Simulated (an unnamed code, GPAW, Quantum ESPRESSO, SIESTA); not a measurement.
## In₃Pd₂ (P1, 5 atoms in the cell) computed with different codes at matched settings

Self-consistent single point.

```yaml
crystal:
  lattice:
    - [4.56122, 0.00000, 0.00000]
    - [-2.28061, 3.95013, 0.00000]
    - [0.00000, 0.00000, 5.56368]
  atoms:
    - { symbol: In, position: [0.99324, 0.99020, 0.00280] }
    - { symbol: In, position: [0.32911, 0.67278, 0.64023] }
    - { symbol: In, position: [0.67875, 0.34259, 0.34094] }
    - { symbol: Pd, position: [0.33209, 0.67451, 0.14445] }
    - { symbol: Pd, position: [0.66681, 0.31991, 0.87157] }
```

All programs got the same cell, k-point mesh and kind of occupations (in the unnamed code's words: kpoints.mp_grid.grid = 5 5 3; scf.occupations.method = fermi_dirac; scf.occupations.width = 0.05 eV); potentials, basis and cutoffs are each program's usual ones.

| code | model | pressure (GPa) | largest force (eV/Å) | cutoff |
|---|---|---|---|---|
| SIESTA | GGA PBEsol, numerical atomic orbitals TZP, PseudoDojo PBEsol standard norm-conserving potentials (rewritten from UPF to PSML) | -0.74 | 1.398 | grid 300 Ry |
| GPAW | PBEsol, GPAW PAW datasets PBEsol (made by gpaw-setup) | -1.20 | 1.189 | 600 eV |
| Quantum ESPRESSO | PBEsol, GBRV 1.5 ultrasoft (PBESOL) pseudopotentials | -2.02 | 1.173 | 40 Ry |
| unnamed code | PBEsol, PAW files made with PBE | -1.02 | 1.181 | 420 eV |

Size of the force on each atom (eV/Å): Sizes of forces hide their directions.

| code | In1 | In2 | In3 | Pd4 | Pd5 |
|---|---|---|---|---|---|
| SIESTA | 0.378 | 0.224 | 1.398 | 0.387 | 1.314 |
| GPAW | 0.342 | 0.215 | 1.189 | 0.345 | 1.139 |
| Quantum ESPRESSO | 0.342 | 0.219 | 1.173 | 0.345 | 1.131 |
| unnamed code | 0.344 | 0.222 | 1.181 | 0.346 | 1.129 |

The spread over the programs that give each value: pressure within 1.28 GPa; largest force within 0.225 eV/Å.

The starting cell comes from a database of computed structures (which also holds hypothetical and non-ambient phases and stackings), without a prior relaxation at this level. Its atoms were displaced at random from the sites of space group no. 164. On the unnamed code's run: Spin polarisation is off. In the base run, forces exceed 1 eV/Å. Without a gap this mesh is coarse (it stands for a supercell whose shortest vector is 17 Å).

Why do the programs differ, and what cannot be compared?

Differences of this kind can come from the potentials, where these differ, and from what each basis and cutoff leave unconverged. The valence holds different numbers of electrons (SIESTA 75, GPAW 71, Quantum ESPRESSO 71, the unnamed code 75). The zero of total energies and Fermi levels follows the potentials and each program's conventions, so they are not compared here. SIESTA uses small atom-centred bases, whose incompleteness enters pressures, forces and empty levels differently from a plane-wave cutoff. The unnamed code's pressure is given at a fixed set of plane waves, as the other plane-wave codes print theirs. In the force vectors, SIESTA (by 0.217) lies more than 0.08 eV/Å from the median of the plane-wave programs.

The shared mesh is coarse (it stands for a supercell whose shortest vector is 17 Å), so the values are not converged in it.

Left out of this page: ABINIT and FLEUR (stopped by limits of time or memory); Elk (not drawn, or without a comparable value).

Keys are those of the unnamed code.
